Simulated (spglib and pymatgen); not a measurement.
```cif
data_Co3I36La21
_chemical_formula_sum 'La21 Co3 I36'
_space_group_name_H-M_alt 'R3 :H'
_space_group_IT_number 146
_space_group_name_Hall 'R 3'
_cell_length_a 16.27608
_cell_length_b 16.27608
_cell_length_c 11.07310
_cell_angle_alpha 90.000
_cell_angle_beta 90.000
_cell_angle_gamma 120.000
loop_
_atom_site_label
_atom_site_type_symbol
_atom_site_symmetry_multiplicity
_atom_site_Wyckoff_symbol
_atom_site_fract_x
_atom_site_fract_y
_atom_site_fract_z
_atom_site_occupancy
La1 La 9 b 0.15690 0.04350 0.64760 1
La2 La 9 b 0.11440 0.15830 0.35220 1
La3 La 3 a 0.00000 0.00000 0.98690 1
Co1 Co 3 a 0.00000 0.00000 0.49770 1
I1 I 9 b 0.25423 0.35457 0.17057 1
I2 I 9 b 0.02103 0.43377 0.16267 1
I3 I 9 b 0.18360 0.05130 0.15710 1
I4 I 9 b 0.47707 0.28043 0.17333 1
```

**Question.** List the strongest reflections for Cu Kα1 radiation (λ = 1.54056 Å).

**Answer.** Simulated powder pattern, Cu Kα1, λ = 1.54056 Å (kinematic, ideal powder, no thermal factors, no anomalous dispersion; the 30 strongest lines at most, above 1 %, up to 2θ = 90°):

```csv
2θ (°),d (Å),I/Imax (%),hkl
10.15,8.708,4.8,(1 0 -1 1)
10.86,8.138,16,(1 1 -2 0)
14.89,5.946,3.4,(0 2 -2 1)
18.47,4.801,3.7,(2 1 -3 1)+(3 -1 -2 1)
23.15,3.839,3.2,(1 2 -3 2)+(3 -2 -1 2)
24.09,3.691,3.8,(0003)
24.12,3.686,16,(1 3 -4 1)+(4 -3 -1 1)
26.49,3.361,9.8,(2 -1 -1 3)+(1 1 -2 3)
27.91,3.194,100,(4 -1 -3 2)+(3 1 -4 2)
28.74,3.104,5.6,(3 2 -5 1)+(5 -2 -3 1)
32.03,2.792,4.2,(2 3 -5 2)+(5 -3 -2 2)
32.75,2.732,6.0,(0 5 -5 1)
32.95,2.716,3.1,(1 0 -1 4)
34.60,2.590,6.1,(2 4 -6 1)+(6 -4 -2 1)
39.87,2.259,36,(1 3 -4 4)+(4 -3 -1 4)
39.91,2.257,35,(5 2 -7 0)+(2 5 -7 0)
47.12,1.927,2.9,(4 -1 -3 5)+(3 1 -4 5)
47.16,1.926,5.0,(7 -5 -2 3)+(5 2 -7 3)
49.34,1.846,5.9,(0006)
49.40,1.843,18,(2 6 -8 2)+(8 -6 -2 2)
55.08,1.666,3.3,(7 1 -8 3)+(8 -7 -1 3)
57.55,1.600,4.2,(9 -6 -3 3)+(6 3 -9 3)
57.69,1.597,11,(8 -2 -6 4)+(6 2 -8 4)
63.46,1.465,2.8,(10 -9 -1 1)+(6 5 -11 1)
65.25,1.429,13,(5 2 -7 6)+(7 -5 -2 6)
65.31,1.428,13,(9 1 -10 2)+(11 -6 -5 2)
72.36,1.305,4.6,(4 -1 -3 8)+(3 1 -4 8)
72.44,1.304,9.2,(6 5 -11 4)+(10 -9 -1 4)
72.47,1.303,4.5,(3 9 -12 0)+(9 3 -12 0)
86.09,1.129,2.9,(10 4 -14 0)+(4 10 -14 0)
```

Coordinates from mp-1223204 of the Materials Project (computed, not measured). (spglib and pymatgen; tolerance 0.01 Å.)
